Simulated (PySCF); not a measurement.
Gas-phase reaction: 4 Ga(CH₃)₃ + 2 CF → 4 GaH(CH₃)₂ + F₂ + 2 C₃H₄ (propyne)

Energies from PySCF, thermal terms from the rigid-rotor harmonic-oscillator model, ideal gas at 1 bar. † marks an energy on the PBE0/def2-TZVP geometry and frequencies; other levels use their own. MP2 freezes the core. 6-31G* has spherical d functions here. Open shells (unrestricted): CF (multiplicity 2, electronic degeneracy 4); the rest are closed-shell singlets. Spin-orbit splitting is ignored; it lowers the true energy and changes the entropy of CF. B3LYP is the form with VWN-RPA correlation. Ga: all electrons, no relativistic terms. Methyl groups turn as free rotors in Ga(CH₃)₃, GaH(CH₃)₂. GaH(CH₃)₂: computed as isolated molecules; such fragments, hydroxides, amides, oligomers or adducts are transient or little studied in the gas. MP2 isn't extrapolated to the basis-set limit; its ΔH°(298 K) is 73.0 kJ in def2-SVP and 99.9 kJ in def2-TZVPP. The harmonic model lacks anharmonicity and excited electronic states, which grow with temperature; levels with a mode under 35 cm⁻¹ are left out.

```
level               ΔE electronic, kJ  ΔH°(298 K), kJ  ΔS°(298 K), J/K  ΔG°(1400 K), kJ
------------------  -----------------  --------------  ---------------  ---------------
B3LYP/6-31G*                      122              98              127              -83
MP2/def2-SVP†                      93              73              123             -100
PBE/def2-SVP                       83              62              123             -111
PBE0/def2-TZVP                    133             113              123              -60
ωB97M-V/def2-TZVP†                133             113              123              -60
```
ΔH° is lowest at PBE/def2-SVP and highest at ωB97M-V/def2-TZVP†. No reference value is set beside these.
